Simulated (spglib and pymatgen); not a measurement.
Be4AlFe in F-43m

Space group F-43m (No. 216); a = b = c = 5.9706 Å, α = β = γ = 90.00°

| atom | site | symmetry | x | y | z |
|---|---|---|---|---|---|
| Be | 16e | .3m | 0.8769 | 0.8769 | 0.8769 |
| Al | 4b | -43m | 0.5000 | 0.5000 | 0.5000 |
| Fe | 4c | -43m | 0.2500 | 0.2500 | 0.2500 |

The cell is strained by +2 % along [010]; perpendicular directions and fractional coordinates are kept.

Q: Which space group has the crystal after this change?

A: Tetragonal, point group -42m (order 8, from 24), Pearson symbol tI12. (No energy is implied.) Sites in one of the equivalent settings:

Space group I-4m2 (No. 119); a = b = 4.222 Å, c = 6.090 Å, α = β = γ = 90.00°

| atom | site | symmetry | x | y | z |
|---|---|---|---|---|---|
| Be | 8i | .m. | 0.2462 | 0.0000 | 0.1231 |
| Al | 2b | -4m2 | 0.0000 | 0.0000 | 0.5000 |
| Fe | 2c | -4m2 | 0.0000 | 0.5000 | 0.2500 |

The structure is the DFT-relaxed one (GGA, GGA+U or r2SCAN) of Materials Project entry mp-1227272. By spglib and pymatgen, symprec 0.01 Å.
